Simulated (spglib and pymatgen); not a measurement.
**Sm4Bi3: one structure**

```
CELL_PARAMETERS angstrom
     -4.77592     4.77592     4.77592
      4.77592    -4.77592     4.77592
      4.77592     4.77592    -4.77592
ATOMIC_POSITIONS crystal
  Sm 0.50000 0.00000 0.14342
  Sm 0.00000 0.64342 0.50000
  Sm 0.35658 0.35658 0.35658
  Sm 0.64342 0.50000 0.00000
  Sm 0.00000 0.14342 0.50000
  Sm 0.50000 0.00000 0.64342
  Sm 0.14342 0.50000 0.00000
  Sm 0.85658 0.85658 0.85658
  Bi 0.62500 0.75000 0.37500
  Bi 0.25000 0.12500 0.87500
  Bi 0.87500 0.25000 0.12500
  Bi 0.75000 0.37500 0.62500
  Bi 0.37500 0.62500 0.75000
  Bi 0.12500 0.87500 0.25000
```

### Question
Give it as an XYZ file.

### Answer

```xyz
14
Lattice="-4.7759 4.7759 4.7759 4.7759 -4.7759 4.7759 4.7759 4.7759 -4.7759" Properties=species:S:1:pos:R:3 pbc="T T T"
Sm    -1.7030     3.0729     1.7030
Sm     5.4609    -0.6850     0.6850
Sm     1.7030     1.7030     1.7030
Sm    -0.6850     0.6850     5.4609
Sm     3.0729     1.7030    -1.7030
Sm     0.6850     5.4609    -0.6850
Sm     1.7030    -1.7030     3.0729
Sm     4.0910     4.0910     4.0910
Bi     2.3880     1.1940     4.7759
Bi     3.5819     4.7759    -2.3880
Bi    -2.3880     3.5819     4.7759
Bi     1.1940     4.7759     2.3880
Bi     4.7759     2.3880     1.1940
Bi     4.7759    -2.3880     3.5819
```

Coordinates from mp-23283 of the Materials Project (computed, not measured). By spglib and pymatgen, symprec 0.01 Å.
